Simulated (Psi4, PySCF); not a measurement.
CH2BNO2, singlet, at a GFN2-xTB geometry. Base run: B3LYP/6-31G, TDA run with PySCF.

The PySCF input:
```python
from pyscf import gto, scf, dft, tdscf

mol = gto.M(
    atom='''
B    -1.227394   -0.395221   -0.345038
H    -1.749308   -1.311825    0.161225
N     0.084117    0.000582    0.046767
C     1.109510   -0.025830    0.646083
O     2.138043    0.036334    1.169897
O    -1.879289    0.266802   -1.288910
H    -1.429626    1.013751   -1.687783
''',
    basis='6-31g',
    charge=0,
    spin=0,
    verbose=4,
)

mf = dft.RKS(mol)
mf.xc = 'b3lyp'
mf.kernel()
td = mf.TDA()
td.nstates = 5
td.kernel()
td.analyze()
```

Programs used: Psi4, PySCF; a row that names a program was run with it.

The base run was repeated with changes; each row names its change, and settings that it needs were set with it.

| change | first excitation (eV) | oscillator strength of the first | second (eV) |
|---|---|---|---|
| base | 6.15 | 0.003 | 7.10 |
| code = psi4 | 6.15 | 0.003 | 7.10 |
| functional = bhandhlyp | 6.60 | 0.004 | 7.42 |
| functional = pbe | 5.82 | 0.003 | 6.88 |
| nstates = 2 | 6.15 | 0.003 | 7.10 |
| functional = wb97x | … | 0.004 | … |
| basis = 6-31G* | … | 0.003 | … |
| functional = blyp | 5.82 | 0.002 | 6.82 |
| response = full linear response | 6.15 | 0.003 | 7.05 |
| functional = m062x | … | 0.003 | … |
| conv_tol = 1e-3 | 6.15 | 0.003 | 7.10 |

What belongs in the gaps?


- functional = wb97x, first excitation (eV): 6.44
- functional = wb97x, second (eV): 7.32
- basis = 6-31G*, first excitation (eV): 6.28
- basis = 6-31G*, second (eV): 7.24
- functional = m062x, first excitation (eV): 6.21
- functional = m062x, second (eV): 7.16

An iterative solver can miss low states, so a row lists the states that it found.
